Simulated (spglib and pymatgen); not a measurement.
Simulated powder pattern, Fe Kα, λ = 1.93735 Å (kinematic, ideal powder, no thermal factors, no anomalous dispersion; the 14 strongest lines at most, above 1 %, up to 2θ = 90°):

| 2θ (°) | I/Imax (%) |
|---|---|
| 37.23 | 100 |
| 38.47 | 82 |
| 39.44 | 54 |
| 39.85 | 22 |
| 41.60 | 15 |
| 46.74 | 17 |
| 51.81 | 12 |
| 57.31 | 31 |
| 59.04 | 15 |
| 61.85 | 13 |
| 70.07 | 18 |
| 70.88 | 15 |
| 75.87 | 17 |
| 78.63 | 12 |

Pick the candidate that matches the pattern.
A) BaTb2ZnO5, Pnma (No. 62), a = 12.4944 Å, b = 5.7811 Å, c = 7.1789 Å, α = β = γ = 90.00°
B) Ba8Ho3(Pt2O9)2, Pm-3m (No. 221), a = b = c = 8.4701 Å, α = β = γ = 90.00°
C) BaHo2ZnO5, Pnma (No. 62), a = 12.4001 Å, b = 5.7419 Å, c = 7.1228 Å, α = β = γ = 90.00°

C, BaHo2ZnO5, Pnma (No. 62), a = 12.4001 Å, b = 5.7419 Å, c = 7.1228 Å, α = β = γ = 90.00°

Other candidates: Ba8Ho3(Pt2O9)2, DFT-relaxed, Materials Project mp-1214459; BaTb2ZnO5, DFT-relaxed, Materials Project mp-18084.

Structure: Materials Project mp-6501, relaxed with DFT. Worked out with spglib and pymatgen to 0.01 Å.
